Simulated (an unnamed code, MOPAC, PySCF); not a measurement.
Species: C₆H₁₃ (charge 0, doublet). SMILES: [CH2]CC(C)CC
Structure (B3LYP-D3(BJ)/def2-TZVP (unnamed code) minimum search):
```xyz
19

C      2.5410     0.0513    -0.5956
C      1.1479     0.4935    -0.8512
C      0.0874    -0.1998     0.0207
C      0.2830     0.1505     1.4961
C     -1.3214     0.1445    -0.4761
C     -2.4472    -0.6088     0.2279
H      3.3831     0.6992    -0.7945
H      2.7497    -0.9774    -0.3303
H      1.0678     1.5796    -0.7237
H      0.8913     0.3100    -1.9081
H      0.2263    -1.2827    -0.0950
H      1.3040    -0.0636     1.8154
H     -0.3935    -0.4108     2.1409
H      0.0994     1.2162     1.6629
H     -1.3710    -0.0642    -1.5493
H     -1.4793     1.2237    -0.3685
H     -2.2968    -1.6893     0.1605
H     -2.5127    -0.3487     1.2852
H     -3.4132    -0.3798    -0.2257
```
Charge 0, spin multiplicity 2.

Unscaled harmonic wavenumbers (cm⁻¹) in rising order, each level at the stationary point that it reaches from this structure (no distance between atoms moves by over 0.3 Å); the order of modes can differ between levels, and a negative number is imaginary. B3LYP-D3(BJ)/def2-TZVP (PySCF, at the structure above): 89, 113, 119, 204, 215, 261, 305, 388, 434, 453, 506, 773, 817, 830, 899, 962, 992, 1009, 1043, 1088, 1121, 1173, 1192, 1237, 1290, 1313, 1366, 1378, 1387, 1412, 1416, 1461, 1468, 1488, 1497, 1500, 1507, 1512, 2918, 2981, 3004, 3012, 3024, 3028, 3037, 3085, 3086, 3095, 3105, 3139, 3238.

PM6 (MOPAC): 62, 85, 114, 140, 152, 216, 303, 378, 462, 471, 748, 818, 867, 884, 930, 987, 994, 1031, 1083, 1144, 1153, 1168, 1188, 1200, 1221, 1233, 1258, 1261, 1263, 1264, 1265, 1284, 1293, 1320, 1326, 1340, 1342, 1349, 2653, 2667, 2686, 2696, 2698, 2699, 2704, 2725, 2743, 2748, 2788, 2788, 2790. Zero-point energy 100.0 against 108.6 kcal/mol; where all levels lie over 400 cm⁻¹, the wavenumbers are on average 0.957 times those of B3LYP-D3(BJ)/def2-TZVP.

HF/3-21G (unnamed code): 90, 96, 125, 220, 229, 281, 330, 409, 443, 465, 517, 827, 883, 893, 940, 1049, 1063, 1085, 1104, 1112, 1225, 1274, 1307, 1383, 1424, 1448, 1499, 1507, 1518, 1569, 1577, 1592, 1642, 1656, 1669, 1672, 1676, 1685, 3143, 3185, 3189, 3193, 3197, 3214, 3224, 3248, 3255, 3262, 3273, 3284, 3389. Zero-point energy 116.6 against 108.6 kcal/mol; where all levels lie over 400 cm⁻¹, the wavenumbers are on average 1.077 times those of B3LYP-D3(BJ)/def2-TZVP.

HF/6-31G* (unnamed code): 91, 117, 157, 219, 227, 282, 327, 413, 462, 467, 512, 826, 876, 902, 962, 1033, 1074, 1092, 1116, 1149, 1221, 1274, 1298, 1360, 1412, 1435, 1503, 1515, 1542, 1566, 1568, 1600, 1624, 1635, 1643, 1646, 1653, 1659, 3137, 3164, 3183, 3196, 3199, 3204, 3217, 3257, 3261, 3269, 3281, 3306, 3402. Zero-point energy 116.6 against 108.6 kcal/mol; where all levels lie over 400 cm⁻¹, the wavenumbers are on average 1.077 times those of B3LYP-D3(BJ)/def2-TZVP.

B3LYP/6-31G* (unnamed code): 87, 113, 119, 203, 218, 262, 301, 386, 431, 442, 493, 774, 820, 828, 902, 967, 999, 1013, 1048, 1091, 1131, 1179, 1201, 1251, 1300, 1323, 1380, 1394, 1405, 1437, 1441, 1486, 1496, 1515, 1526, 1529, 1536, 1541, 2931, 2994, 3017, 3032, 3040, 3044, 3052, 3104, 3106, 3115, 3123, 3159, 3257. Zero-point energy 109.4 against 108.6 kcal/mol; where all levels lie over 400 cm⁻¹, the wavenumbers are on average 1.007 times those of B3LYP-D3(BJ)/def2-TZVP.
